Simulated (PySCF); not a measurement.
Gas-phase reaction: 2 Si(CH3)4 + 2 C3H4 (propyne) ⇌ 2 H2CSiH2 + 3 C4H8 (cis-2-butene)

Method: PySCF energies plus ideal-gas RRHO corrections (1 bar). S°(298 K) at PBE0/def2-TZVP differs from the NASA 1993 table for C4H8 (cis-2-butene) (-6 J/mol/K); whether the harmonic model or the table's entry is off was not settled. † marks an energy on the PBE0/def2-TZVP geometry and frequencies; other levels use their own. 6-31G* has spherical d functions here. All species are closed-shell singlets. B3LYP is the form with VWN-RPA correlation. H2CSiH2: computed as isolated molecules; such fragments, hydroxides, amides, oligomers or adducts are transient or little studied in the gas. The harmonic model lacks anharmonicity and excited electronic states, which grow with temperature; levels with a mode under 35 cm⁻¹ are left out. Internal rotation in Si(CH3)4, C4H8 (cis-2-butene) is treated as a harmonic vibration of one conformer, which makes the entropy rough.

ΔH° and ΔS° at 298 K: B3LYP/6-31G* 337 kJ, 165 J/K; HF/6-31G* 407 kJ, 176 J/K; HF/def2-TZVP† 416 kJ, 170 J/K.

Q: With the heat capacities included, give log10 K (1 bar) at 500, 600, 800, 1200, 1800 K from B3LYP/6-31G*, HF/6-31G*, HF/def2-TZVP†.

A: 
```json
[
 {"T (K)": "500", "B3LYP/6-31G*": "-26.8", "HF/6-31G*": "-33.6", "HF/def2-TZVP†": "-34.9"},
 {"T (K)": "600", "B3LYP/6-31G*": "-21.1", "HF/6-31G*": "-26.7", "HF/def2-TZVP†": "-27.8"},
 {"T (K)": "800", "B3LYP/6-31G*": "-14.1", "HF/6-31G*": "-18.1", "HF/def2-TZVP†": "-19.0"},
 {"T (K)": "1200", "B3LYP/6-31G*": "-7.2", "HF/6-31G*": "-9.7", "HF/def2-TZVP†": "-10.4"},
 {"T (K)": "1800", "B3LYP/6-31G*": "-2.7", "HF/6-31G*": "-4.2", "HF/def2-TZVP†": "-4.8"}
]
```
